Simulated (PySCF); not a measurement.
Gas-phase reaction: 2 GaCl₂NH₂ + 2 GaNH₂ = 4 N + 2 GaHCl₂ + Ga₂H₆

Energies from PySCF, thermal terms from the rigid-rotor harmonic-oscillator model, ideal gas at 1 bar. † marks an energy on the PBE0/def2-TZVP geometry and frequencies; other levels use their own. CCSD(T) freezes the core. 6-31G* has spherical d functions here. Open shells (unrestricted): N (multiplicity 4); the rest are closed-shell singlets. B3LYP is the form with VWN-RPA correlation. Ga: all electrons, no relativistic terms. GaCl₂NH₂, GaNH₂, GaHCl₂, Ga₂H₆: computed as isolated molecules; such fragments, hydroxides, amides, oligomers or adducts are transient or little studied in the gas. CCSD(T) isn't extrapolated to the basis-set limit; its ΔH°(298 K) is 1746.6 kJ in def2-SVP and 1879.2 kJ in def2-TZVPP. The harmonic model lacks anharmonicity and excited electronic states, which grow with temperature; levels with a mode under 35 cm⁻¹ are left out. Soft modes under 120 cm⁻¹ make the harmonic entropy rough for GaCl₂NH₂. Warning, point group unlike the PBE0 one: GaCl₂NH₂ (B3LYP/6-31G*, PBE/def2-SVP).

ΔH° and ΔS° at 298 K: B3LYP/6-31G* 1957 kJ, 324 J/K; B3LYP/def2-TZVP† 2041 kJ, 311 J/K; CCSD(T)/def2-SVP† 1747 kJ, 311 J/K; PBE/def2-SVP 2154 kJ, 317 J/K; PBE/def2-TZVP† 2162 kJ, 311 J/K.

Q: With the heat capacities included, give log10 K (1 bar) at 600, 1000, 1400, 2000, 2500 K from B3LYP/6-31G*, B3LYP/def2-TZVP†, CCSD(T)/def2-SVP†, PBE/def2-SVP, PBE/def2-TZVP†.

A: 
| T (K) | B3LYP/6-31G* | B3LYP/def2-TZVP† | CCSD(T)/def2-SVP† | PBE/def2-SVP | PBE/def2-TZVP† |
|---|---|---|---|---|---|
| 600 | -153.2 | -161.3 | -135.6 | -170.8 | -171.8 |
| 1000 | -84.6 | -89.8 | -74.4 | -95.4 | -96.1 |
| 1400 | -55.0 | -59.0 | -48.0 | -62.9 | -63.5 |
| 2000 | -32.7 | -35.7 | -28.0 | -38.3 | -38.9 |
| 2500 | -22.2 | -24.8 | -18.6 | -26.8 | -27.3 |
